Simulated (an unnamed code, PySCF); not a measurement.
Species: C₂H₂Cl₂, charge 0, multiplicity 1. SMILES: C=C(Cl)Cl
Geometry: optimised at B3LYP-D3(BJ)/def2-TZVP (unnamed code).
Unstable Hartree-Fock reference: C=C(Cl)Cl.

Quantity: enthalpy of formation at 298 K (from the atomisation energy, B3LYP-D3(BJ)/def2-TZVP harmonic zero-point and thermal terms from PySCF, and the atoms' enthalpies of formation in the G2/97 table; no spin-orbit terms, and no core term in the frozen-core levels), in kJ/mol. Cores are frozen in the correlated levels unless marked. UHF or UKS for open shells. Spin-orbit coupling is left out. Non-relativistic. The coupled-cluster limit lacks core correlation, which all-electron functionals hold. Basis-set limits of correlation are two-point, X^-3; Hartree-Fock from the larger set.

```json
[
 {"level": "SVWN5/def2-TZVPD", "program": "unnamed code", "enthalpy of formation at 298 K (kJ/mol)": "-391.7"},
 {"level": "PBE/def2-TZVPD", "program": "unnamed code", "enthalpy of formation at 298 K (kJ/mol)": "-82.7"}
]
```

Task: What does CCSD(T)/CBS(cc-pV(T+d)Z,cc-pV(Q+d)Z) (unnamed code) give?

Result: 4.3 kJ/mol, so PBE/def2-TZVPD differs from it by -87.0 kJ/mol.
